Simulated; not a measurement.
Unnamed-code run on GaP (F-43m, 2 atoms in the cell): self-consistent single point

Method: PBE0, default PAW files made with PBE (plane waves; the unnamed code).

Input:

Input for the unnamed code:
```yaml
crystal:
  lattice:
    - [0.000000, 2.725810, 2.725810]
    - [2.725810, 0.000000, 2.725810]
    - [2.725810, 2.725810, 0.000000]
  atoms:
    - { symbol: Ga, position: [0.000000, 0.000000, 0.000000] }
    - { symbol: P, position: [0.250000, 0.250000, 0.250000] }
basis:
  ecutwfc: 30.9 Ry
kpoints:
  mp_grid: { grid: [8, 8, 8] }
hamiltonian:
  xc: pbe0
  pseudopotentials: { kind: paw }
scf:
  occupations: { method: gaussian, width: 0.0007 Ry }
output:
  forces: true
  eigenvalues: true
  stress: true
```

Output (repeated stretches shortened):

```
WARN output.stress: scf.convergence.dr2_threshold = 1e-7 eV (the SCF's general default) is looser than the 2e-10 eV advised for a printed stress (1e-10 eV for …
WARN output.stress: scf.exx.energy_threshold = 1e-6 eV is looser than the 2e-8 eV advised for a stress under a hybrid functional (1e-8 eV for each atom of the …
WARN dft: RAYON_NUM_THREADS=1 ignored (pool sized by the plan → 1); use --threads N
Pseudopotentials: kind: paw
Pseudopotential: Ga, paw, valence charge 13
Pseudopotential: P, paw, valence charge 5
Crystal: 2 atoms, lattice volume = 40.506 Å³
Basis set: ecut = 420.4159175005146 eV, 821 PW (Γ), exchange–correlation on 54×54×54 points (8 copies of the dense FFT grid, shifted against one another)
Bands: 13, of which v1, the nominal top of the filled ones, is band 9 counted from 1 (8 counted from 0)
Symmetry: 24 space group operations
Space group: F-43m (ITA 216), of the structure as read, at distance tolerance 3.4e-5 Å
k-points: 29 of 512 (time reversal used)
PAW frozen core: Ga, regenerated for the run's functional, and the local potential with it
PAW frozen core: P, regenerated for the run's functional, and the local potential with it
Initial density: superposition of atomic densities (neutral atoms: chi_scale 0, normalization atom), corrected by the library's trained network
Initial wavefunctions: pseudopotential atomic-orbital guess
Eigensolver: davidson
Functional: x = pbe(κ = 0.804, μ = 0.2195149727645171), c = pbe(β = 0.06672455060314922), warm-up for x = 0.75 pbe(κ = 0.804, μ = 0.2195149727645171) + 0.25 exact, c = pbe(β = 0.06672455060314922)
   [... inner SCF lines left out ...]
SCF 1 stopped early in 2 iterations: F = -4539.546817 eV  dr2 = 1.42e-4
Functional: x = 0.75 pbe(κ = 0.804, μ = 0.2195149727645171) + 0.25 exact, c = pbe(β = 0.06672455060314922)
Exchange kernel: α = 0.2500, full range, Wigner–Seitz truncation, v(0) = 26167.9641 eV·Å³, q-mesh 8×8×8, nearest image of the exchange supercell L = 30.84 Å, …
SCF 2 stopped early in 6 iterations: F = -4540.827389 eV  dr2 = 5.09e-6
hybrid outer 1: dexx = +1.151e-2 eV, tail = 2.74e-5 eV
Exchange kernel: α = 0.2500, full range, Wigner–Seitz truncation, v(0) = 26167.9641 eV·Å³, q-mesh 8×8×8, nearest image of the exchange supercell L = 30.84 Å, …
SCF 3 converged in 4 iterations: F = -4540.827293 eV  dr2 = 5.23e-9
hybrid outer 2: dexx = +9.615e-7 eV, tail = 2.92e-8 eV, Δε = 3.09e-3 eV (about 1.18e-4 eV left of the loop's levels)
hybrid SCF converged: 2 outer / 10 inner (+2 warm-up), last move |dexx| = 9.62e-7 eV, tail = 2.92e-8 eV
Stability not checked (fock_operator)
Free energy (F): -4540.827293 eV
Frozen-core exchange: fock
Harris-Foulkes:  -4540.827293 eV  (|F-HF|=3.27e-11)
Internal energy: -4540.827293 eV  (E = F + TS)
E sigma→0 (E₀):  -4540.827293 eV
Fermi energy:    7.783433 eV
--- Per-component energies (eV) ---
  E_band       = -103.189330
  E_kinetic    = 185.344308
  E_local      = -2204.408371  (includes V_loc(G=0)·N_el)
  E_nonlocal   = 460.328801
  E_hartree    = 1022.576412
  E_xc         = -100.685985
  E_vxc        = -91.913130  (∫ρ·V_xc dr)
  E_exx        = -63.699047  (= α·E_x^exact, valence–valence)
  E_paw        = -2527.898080  (= ΣΔE_a)
  E_vpaw       = -370.295525  (= ΣTr[D̂ρ^β])
  E_aug_tail   = -0.000117  (compensation charges beyond the density's cutoff)
  E_ewald      = -1312.375269
  E_core_change = -0.009945  (= ΣΔE_core)
  E_smearing   = -0.000000  (= −TS)
  E_closure    = 0.000002  (closes the sum)
  Σ components = -4540.827293   (vs F -4540.827293, Δ=-9.09e-13)
--- Forces (eV/Å), atoms counted from 1 ---
  atom   1  Ga     0.00000000    -0.00000000     0.00000000
  atom   2  P     -0.00000000     0.00000000    -0.00000000
  max |Σ_I F_I| component: 9.25e-17 eV/Å
--- Stress (GPa, compression-positive) ---
        0.406722      -0.000000      -0.000000
       -0.000000       0.406722       0.000000
       -0.000000       0.000000       0.406722
  P = ⅓ Tr σ = 0.4067 GPa (4.067 kbar)
  The stress holds the Pulay correction. Without it, at fixed plane waves, as pw.x and ABINIT print it: P = 0.3380 GPa
--- Band table (eV; the first three rows and the last of 29) ---
  k-point 0: bands = ["-10.8807", "-10.8807", "-10.8807", "-10.7795", "-10.7795", "-7.5744", "6.3101", "6.3101", "6.3101", "9.7251", "11.7544", "11.7544", "11.7544"]
  k-point 1: bands = ["-10.8892", "-10.8764", "-10.8764", "-10.7795", "-10.7795", "-7.3580", "4.5960", "6.0629", "6.0629", "10.3331", "12.1351", "12.1351", "12.3597"]
  k-point 2: bands = ["-10.9095", "-10.8670", "-10.8670", "-10.7787", "-10.7787", "-6.7401", "2.0586", "5.5847", "5.5847", "9.9869", "12.6794", "12.6794", "14.4187"]
  k-point 28: bands = ["-10.9534", "-10.8456", "-10.8248", "-10.7941", "-10.7721", "-4.2700", "-0.8709", "2.3329", "2.5404", "12.5098", "12.9950", "14.0452", "14.1557"]
```

The run converged, with 12 iterations in all over 3 SCF loops.

The starting cell comes from a database of computed structures (which also holds hypothetical and non-ambient phases and stackings), without a prior relaxation at this level. The unnamed code's pressure includes its estimate of the finite-basis (Pulay) stress.

Cost on one core of a shared machine: roughly 2 min.
